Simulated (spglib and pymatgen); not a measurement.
Space group Pnma (No. 62); a = 6.646 Å, b = 7.025 Å, c = 4.377 Å, α = β = γ = 90.00°

```
atom  site  symmetry       x       y       z
----  ----  --------  ------  ------  ------
Sm      4c       .m.  0.3682  0.2500  0.0658
F       4c       .m.  0.0186  0.2500  0.9252
F       8d         1  0.1656  0.0648  0.3940
```

### Question
Describe the stacking of atomic layers parallel to (100) and the surface mesh of an ideal cut.

### Answer
Surface mesh 4.377 Å × 7.025 Å, angle 90.0°, area 30.75 Å². The stacking repeats (up to a lateral shift) every 6.646 Å. Layers (atoms within 0.1 Å grouped), per mesh:

```
layer  height (Å)  atoms  formal charge  gap to next (Å)
-----  ----------  -----  -------------  ---------------
1            0.00     F2             -2             0.22
2            0.22     Sm             +3             0.75
3            0.98      F             -1             0.25
4            1.22      F             -1             0.75
5            1.98     Sm             +3             0.22
6            2.20     F2             -2             1.12
7            3.32     F2             -2             0.22
8            3.55     Sm             +3             0.75
9            4.30      F             -1             0.25
10           4.55      F             -1             0.75
11           5.30     Sm             +3             0.22
12           5.52     F2             -2             1.12
```

With formal charges Sm +3, F -1: the layers are charged, but a repeat unit that starts at layer 7 has no dipole, Tasker type II (non-polar for that cut).

The structure is the DFT-relaxed one (GGA, GGA+U or r2SCAN) of Materials Project entry mp-7384. Analysis: spglib and pymatgen, 0.01 Å.
